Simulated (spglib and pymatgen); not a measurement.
## Pr₂CdNi₂: a form to analyse

```cif
data_Cd2Ni4Pr4
_chemical_formula_sum 'Pr4 Cd2 Ni4'
_space_group_name_H-M_alt 'P4/mbm'
_space_group_IT_number 127
_space_group_name_Hall '-P 4 2ab'
_cell_length_a 7.51163
_cell_length_b 7.51163
_cell_length_c 3.85867
_cell_angle_alpha 90.000
_cell_angle_beta 90.000
_cell_angle_gamma 90.000
loop_
_atom_site_label
_atom_site_type_symbol
_atom_site_symmetry_multiplicity
_atom_site_Wyckoff_symbol
_atom_site_fract_x
_atom_site_fract_y
_atom_site_fract_z
_atom_site_occupancy
Pr1 Pr 4 h 0.32127 0.17873 0.50000 1
Cd1 Cd 2 a 0.00000 0.00000 0.00000 1
Ni1 Ni 4 g 0.11408 0.38592 0.00000 1
```

**Question.** Which lines does a powder of this crystal give with Cu Kα radiation (λ = 1.54184 Å)?

**Answer.** Simulated powder pattern, Cu Kα, λ = 1.54184 Å (kinematic, ideal powder, no thermal factors, no anomalous dispersion; the 30 strongest lines at most, above 1 %, up to 2θ = 90°):

```tsv
2θ (°)	d (Å)	I/Imax (%)	hkl
26.53	3.359	17	(210)
28.59	3.122	9.5	(111)
33.29	2.691	70	(201)
33.75	2.656	18	(220)
35.43	2.534	100	(211)
37.88	2.375	43	(310)
43.44	2.083	8.7	(320)
47.10	1.929	19	(002)
50.07	1.822	17	(410)
51.62	1.771	3.9	(330)
54.64	1.680	3.2	(420)
54.88	1.673	4.6	(212)
55.80	1.647	17	(411)
57.25	1.609	18	(331)
59.19	1.561	7.0	(222)
61.96	1.498	19	(312)
65.99	1.416	4.7	(322)
68.13	1.376	15	(511)
71.18	1.325	12	(412)
71.99	1.312	5.5	(521)
72.45	1.304	2.8	(332)
73.52	1.288	5.2	(530)
74.97	1.267	2.5	(422)
75.76	1.256	3.0	(441)
76.02	1.252	3.3	(600)
78.23	1.222	3.3	(531)
78.62	1.217	5.6	(203)
79.85	1.201	9.0	(213)
85.55	1.135	6.9	(621)
89.62	1.094	2.5	(442)
```

Coordinates from mp-11990 of the Materials Project (computed, not measured). By spglib and pymatgen, symprec 0.01 Å.
